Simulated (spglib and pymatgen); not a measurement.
Space group P3m1 (No. 156); a = b = 4.037 Å, c = 6.352 Å, α = β = 90.00°, γ = 120.00°

```json
[
 {"atom": "Tm", "site": "1a", "symmetry": "3m.", "x": "0.0000", "y": "0.0000", "z": "0.7997"},
 {"atom": "Cu", "site": "1c", "symmetry": "3m.", "x": "0.6667", "y": "0.3333", "z": "0.1846"},
 {"atom": "Se", "site": "1b", "symmetry": "3m.", "x": "0.3333", "y": "0.6667", "z": "0.0703"},
 {"atom": "Se", "site": "1c", "symmetry": "3m.", "x": "0.6667", "y": "0.3333", "z": "0.5663"}
]
```

In a 2×2×2 supercell of the conventional cell, repeated periodically, the Se atom at (0.3333, 0.6667, 0.0703) of the first cell is replaced by Sc; no atom relaxes.

Give the symmetry of the changed crystal and its independent sites.

Trigonal, point group 3m (order 6, from 6), Pearson symbol hP32. Geometry alone; nothing is said of energy. Sites in one of the equivalent settings:

Space group P3m1 (No. 156); a = b = 8.0732 Å, c = 12.7049 Å, α = β = 90.00°, γ = 120.00°

```csv
atom,site,symmetry,x,y,z
Tm,3d,.m.,0.3333,0.1667,0.3999
Tm,3d,.m.,0.3333,0.1667,0.8999
Tm,1b,3m.,0.3333,0.6667,0.3999
Tm,1b,3m.,0.3333,0.6667,0.8999
Cu,3d,.m.,0.1667,0.3333,0.0923
Cu,3d,.m.,0.1667,0.3333,0.5923
Cu,1c,3m.,0.6667,0.3333,0.0923
Cu,1c,3m.,0.6667,0.3333,0.5923
Sc,1a,3m.,0.0000,0.0000,0.0351
Se,1a,3m.,0.0000,0.0000,0.5351
Se,3d,.m.,0.5000,0.5000,0.0351
Se,3d,.m.,0.5000,0.5000,0.5351
Se,3d,.m.,0.1667,0.3333,0.2831
Se,3d,.m.,0.1667,0.3333,0.7831
Se,1c,3m.,0.6667,0.3333,0.2831
Se,1c,3m.,0.6667,0.3333,0.7831
```

Coordinates from mp-36209 of the Materials Project (computed, not measured). Worked out with spglib and pymatgen to 0.01 Å.
